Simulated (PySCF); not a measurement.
Gas-phase reaction: B + 3 F + NH₃ = BF₃.NH₃

Computed with PySCF and rigid-rotor harmonic-oscillator thermochemistry at 1 bar. † marks an energy on the PBE0/def2-TZVP geometry and frequencies; other levels use their own. CCSD(T) freezes the core. Open shells (unrestricted): B (multiplicity 2, electronic degeneracy 6), F (multiplicity 2, electronic degeneracy 6); the rest are closed-shell singlets. Spin-orbit splitting is ignored; it lowers the true energy and changes the entropy of B, F. Adducts (BF₃.NH₃) have no counterpoise correction, and HF, PBE, BLYP, B3LYP and PBE0 lack dispersion. BF₃.NH₃: computed as isolated molecules; such fragments, hydroxides, amides, oligomers or adducts are transient or little studied in the gas. CCSD(T) isn't extrapolated to the basis-set limit; its ΔH°(298 K) is -1970.4 kJ in def2-SVP and -1981.4 kJ in def2-TZVPP. The harmonic model lacks anharmonicity and excited electronic states, which grow with temperature; levels with a mode under 35 cm⁻¹ are left out. Internal rotation in BF₃.NH₃ is treated as a harmonic vibration of one conformer, which makes the entropy rough.

ΔH° and ΔS° at 298 K: CCSD(T)/def2-SVP† -1970 kJ, -526 J/K; CCSD(T)/def2-TZVPP† -1981 kJ, -526 J/K; M06-2X/def2-TZVP† -2058 kJ, -526 J/K; PBE/def2-SVP -2153 kJ, -521 J/K; PBE0/def2-QZVP† -2014 kJ, -526 J/K.

### Question
With the heat capacities included, give log10 K (1 bar) at 1000, 1600, 1800, 2000, 2500 K from CCSD(T)/def2-SVP†, CCSD(T)/def2-TZVPP†, M06-2X/def2-TZVP†, PBE/def2-SVP, PBE0/def2-QZVP†.

### Answer
```csv
T (K),CCSD(T)/def2-SVP†,CCSD(T)/def2-TZVPP†,M06-2X/def2-TZVP†,PBE/def2-SVP,PBE0/def2-QZVP†
1000,75.0,75.6,79.6,84.9,77.3
1600,36.4,36.8,39.3,42.8,37.8
1800,29.3,29.6,31.8,35.0,30.6
2000,23.6,23.9,25.9,28.7,24.7
2500,13.3,13.6,15.2,17.6,14.3
```
